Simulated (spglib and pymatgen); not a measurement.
```yaml
crystal:
  lattice:
    - [-2.00409, 2.00409, 3.97864]
    - [2.00409, -2.00409, 3.97864]
    - [2.00409, 2.00409, -3.97864]
  atoms:
    - { symbol: Cd, position: [0.00000, 0.00000, 0.00000] }
    - { symbol: Pd, position: [0.75000, 0.25000, 0.50000] }
    - { symbol: Pd, position: [0.25000, 0.75000, 0.50000] }
    - { symbol: Pd, position: [0.50000, 0.50000, 0.00000] }
```

Q: Compute the reciprocal basis b1, b2, b3 (a_i·b_j = 2π δ_ij).

A: rows in 1/Å:
```
0.0000  1.5676  0.7896
1.5676  0.0000  0.7896
1.5676  1.5676  0.0000
```

Zone volume 3.881 Å⁻³.

Q: Reduce the Γ-centred 8×8×8 Monkhorst–Pack mesh by symmetry and time reversal: how many points are left?

A: 59 of 512.

Coordinates from mp-865985 of the Materials Project (computed, not measured). By spglib and pymatgen, symprec 0.01 Å.
